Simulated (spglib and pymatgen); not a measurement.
Space group P4/mbm (No. 127); a = 7.766 Å, b = 7.766 Å, c = 3.875 Å, α = 90.00°, β = 90.00°, γ = 90.00°

```json
[
 {"atom": "La", "site": "4h", "symmetry": "m.2m", "x": "0.3339", "y": "0.1661", "z": "0.5000"},
 {"atom": "Cd", "site": "2a", "symmetry": "4/m..", "x": "0.0000", "y": "0.0000", "z": "0.0000"},
 {"atom": "Rh", "site": "4g", "symmetry": "m.2m", "x": "0.1399", "y": "0.3601", "z": "0.0000"}
]
```

Problem. List all atoms of the conventional cell.

Solution. 10 atoms, in fractional coordinates:

```csv
atom,x,y,z
La,0.1661,0.6661,0.5000
La,0.3339,0.1661,0.5000
La,0.6661,0.8339,0.5000
La,0.8339,0.3339,0.5000
Cd,0.0000,0.0000,0.0000
Cd,0.5000,0.5000,0.0000
Rh,0.1399,0.3601,0.0000
Rh,0.3601,0.8601,0.0000
Rh,0.6399,0.1399,0.0000
Rh,0.8601,0.6399,0.0000
```

Structure: Materials Project mp-13429, relaxed with DFT. (spglib and pymatgen; tolerance 0.01 Å.)
